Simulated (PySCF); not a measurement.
Gas-phase reaction: SiHF + SiF3NH2 → 2 SiF2 + N + 3 H

Computed with PySCF and rigid-rotor harmonic-oscillator thermochemistry at 1 bar. † marks an energy on the PBE0/def2-TZVP geometry and frequencies; other levels use their own. MP2 and CCSD(T) freeze the core. Open shells (unrestricted): N (multiplicity 4), H (multiplicity 2); the rest are closed-shell singlets. SiHF, SiF3NH2: computed as isolated molecules; such fragments, hydroxides, amides, oligomers or adducts are transient or little studied in the gas. MP2 isn't extrapolated to the basis-set limit; its ΔH°(298 K) is 1222.4 kJ in def2-SVP and 1301.2 kJ in def2-TZVPP. CCSD(T) isn't extrapolated to the basis-set limit; its ΔH°(298 K) is 1218.8 kJ in def2-SVP and 1297.2 kJ in def2-TZVPP. The harmonic model lacks anharmonicity and excited electronic states, which grow with temperature; levels with a mode under 35 cm⁻¹ are left out. Internal rotation in SiF3NH2 is treated as a harmonic vibration of one conformer, which makes the entropy rough.

ΔH° and ΔS° at 298 K: CCSD(T)/def2-SVP† 1219 kJ, 445 J/K; CCSD(T)/def2-TZVPP† 1297 kJ, 445 J/K; HF/def2-TZVP† 946 kJ, 445 J/K; MP2/def2-TZVPP† 1301 kJ, 445 J/K; PBE0/def2-TZVP 1310 kJ, 445 J/K; ωB97X-V/def2-TZVP† 1332 kJ, 445 J/K.

### Question
With the heat capacities included, give log10 K (1 bar) at 500, 600, 800, 1200, 2000 K from CCSD(T)/def2-SVP†, CCSD(T)/def2-TZVPP†, HF/def2-TZVP†, MP2/def2-TZVPP†, PBE0/def2-TZVP, ωB97X-V/def2-TZVP†.

### Answer
```json
[
 {"T (K)": "500", "CCSD(T)/def2-SVP†": "-103.9", "CCSD(T)/def2-TZVPP†": "-112.0", "HF/def2-TZVP†": "-75.4", "MP2/def2-TZVPP†": "-112.5", "PBE0/def2-TZVP": "-113.4", "ωB97X-V/def2-TZVP†": "-115.7"},
 {"T (K)": "600", "CCSD(T)/def2-SVP†": "-82.5", "CCSD(T)/def2-TZVPP†": "-89.3", "HF/def2-TZVP†": "-58.8", "MP2/def2-TZVPP†": "-89.7", "PBE0/def2-TZVP": "-90.4", "ωB97X-V/def2-TZVP†": "-92.3"},
 {"T (K)": "800", "CCSD(T)/def2-SVP†": "-55.7", "CCSD(T)/def2-TZVPP†": "-60.8", "HF/def2-TZVP†": "-37.9", "MP2/def2-TZVPP†": "-61.1", "PBE0/def2-TZVP": "-61.7", "ωB97X-V/def2-TZVP†": "-63.1"},
 {"T (K)": "1200", "CCSD(T)/def2-SVP†": "-28.9", "CCSD(T)/def2-TZVPP†": "-32.3", "HF/def2-TZVP†": "-17.0", "MP2/def2-TZVPP†": "-32.5", "PBE0/def2-TZVP": "-32.9", "ωB97X-V/def2-TZVP†": "-33.8"},
 {"T (K)": "2000", "CCSD(T)/def2-SVP†": "-7.4", "CCSD(T)/def2-TZVPP†": "-9.4", "HF/def2-TZVP†": "-0.3", "MP2/def2-TZVPP†": "-9.5", "PBE0/def2-TZVP": "-9.8", "ωB97X-V/def2-TZVP†": "-10.3"}
]
```
